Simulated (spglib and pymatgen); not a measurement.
# LaTm(Ge₂Ir)₂: one structure

```
LaTm(Ge2Ir)2
1.0
   -2.16989     4.42798     8.09296
    2.16989    -4.42798     8.09296
    2.16989     4.42798    -8.09296
La Tm Ge Ir
2 2 8 4
Direct
  0.26094   0.00000   0.26094
  0.73906   0.00000   0.73906
  0.29309   0.79309   0.50000
  0.70691   0.20691   0.50000
  0.04965   0.20162   0.84803
  0.95035   0.79838   0.15197
  0.35359   0.20162   0.15197
  0.64641   0.79838   0.84803
  0.92147   0.42147   0.50000
  0.07853   0.57853   0.50000
  0.41971   0.41971   0.00000
  0.58029   0.58029   0.00000
  0.39643   0.64922   0.74721
  0.60357   0.35078   0.25279
  0.90201   0.64922   0.25279
  0.09799   0.35078   0.74721
```

**Question.** Compute the reciprocal basis b1, b2, b3 (a_i·b_j = 2π δ_ij).

**Answer.** rows in 1/Å:
```
0.0000  0.7095  0.3882
1.4478  0.0000  0.3882
1.4478  0.7095  0.0000
```

Zone volume 0.7975 Å⁻³.

**Question.** Reduce the Γ-centred 6×6×6 Monkhorst–Pack mesh by symmetry and time reversal: how many points are left?

**Answer.** 46 of 216.

Structure: Materials Project mp-16965, relaxed with DFT. Worked out with spglib and pymatgen to 0.01 Å.
